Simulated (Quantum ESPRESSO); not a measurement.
Quick settings and what they miss: LiMg₃ (P1, 4 atoms in the cell)

Self-consistent single point.

```xyz
4
Lattice="-2.2732 2.2732 4.2422 2.2732 -2.2732 4.2422 2.2732 2.2732 -4.2422" Properties=species:S:1:pos:R:3 pbc="T T T"
Li    -0.0030    -0.0150    -0.0150
Mg     0.0128    -0.0147     4.2140
Mg     2.2608     0.0054     2.1498
Mg     0.0025     2.2975     2.1357
```

Method of the run: PBEsol, SSSP 1.1.2 efficiency (PBE) pseudopotentials (plane waves; Quantum ESPRESSO 7.5).

Base settings: ecutwfc = 40 Ry; ecutrho = 320 Ry; occupations = smearing; smearing = gaussian; degauss = 0.019992 Ry; input_dft = pbesol; potentials = {Li: li_pbe_v1.4.uspp.F.UPF, Mg: Mg.pbe-n-kjpaw_psl.0.3.0.UPF}; K_POINTS = automatic 6 6 7 0 0 0; conv_thr = 1e-09 Ry; mixing_beta = 0.7.

Tight run (finer mesh or higher cutoff; not a proven limit): ecutwfc: 40 Ry → 56 Ry; ecutrho: 320 Ry → 448 Ry; conv_thr: 1e-09 Ry → 7.3e-11 Ry; K_POINTS: automatic 6 6 7 0 0 0 → automatic 9 9 10 0 0 0. It gave Fermi level (on the code's own zero) 3.04 eV; pressure -0.43 GPa; largest force (vector length) 0.177 eV/Å.

Quick runs, as changes from the base:
- A: the base itself
- B: ecutwfc: 40 Ry → 20 Ry; ecutrho: 320 Ry → 160 Ry; conv_thr: 1e-09 Ry → 7.3e-05 Ry; K_POINTS: automatic 6 6 7 0 0 0 → automatic 4 4 4 0 0 0
- C: ecutwfc: 40 Ry → 28 Ry; ecutrho: 320 Ry → 140 Ry; smearing: gaussian → marzari-vanderbilt; degauss: 0.019992 Ry → 0.036749 Ry; input_dft: pbesol → default; conv_thr: 1e-09 Ry → 7.3e-06 Ry; pseudopotentials: {Li: li_pbe_v1.4.uspp.F.UPF, Mg: Mg.pbe-n-kjpaw_psl.0.3.0.UPF} → {Li: li_lda_v1.4.uspp.F.UPF, Mg: mg_lda_v1.4.uspp.F.UPF}; K_POINTS: automatic 6 6 7 0 0 0 → automatic 8 8 8 1 1 1 [LDA (PZ)]
- D: ecutwfc: 40 Ry → 28 Ry; ecutrho: 320 Ry → 224 Ry; conv_thr: 1e-09 Ry → 7.3e-05 Ry; K_POINTS: automatic 6 6 7 0 0 0 → automatic 4 4 4 0 0 0
- E: ecutwfc: 40 Ry → 32 Ry; ecutrho: 320 Ry → 256 Ry; K_POINTS: automatic 6 6 7 0 0 0 → automatic 2 2 2 1 1 1
- F: ecutwfc: 40 Ry → 20 Ry; ecutrho: 320 Ry → 160 Ry; K_POINTS: automatic 6 6 7 0 0 0 → automatic 8 8 8 0 0 0

Energies are extrapolated to zero smearing width, which holds to low order in the width alone (under cold and Methfessel-Paxton smearing the free energy itself is taken).

Dashes: time of B, D, E, under 30 s; energy of C, another energy zero.

† marks runs with another functional, U, potentials or spin treatment: their distance from the tight run is not a convergence error alone.

The count of work is k-points × plane waves × bands × iterations; it is no time. Core times come from one kind of shared machine and are given to one figure; runs under 30 s give none.

The starting cell comes from a database of computed structures (which also holds hypothetical and non-ambient phases and stackings), without a prior relaxation at this level. Its atoms were displaced at random from the sites of space group no. 139.

```csv
run,energy less tight (meV/atom),pressure less tight (GPa),largest miss in a force vector (eV/Å),count of work / tight,core time / tight (rough)
A,0.7,0.02,0.003,0.16,0.2
B,145.8,-5.56,0.014,0.0017,–
C†,–,-15.50,0.060,0.079,0.07
D,-2.3,-0.40,0.017,0.0028,–
E,-115.4,-0.59,0.018,0.0010,–
F,155.6,-5.51,0.001,0.033,0.02
```

Among the runs at the tight run's level, the energy misses run from 0.7 to 155.6 meV/atom.
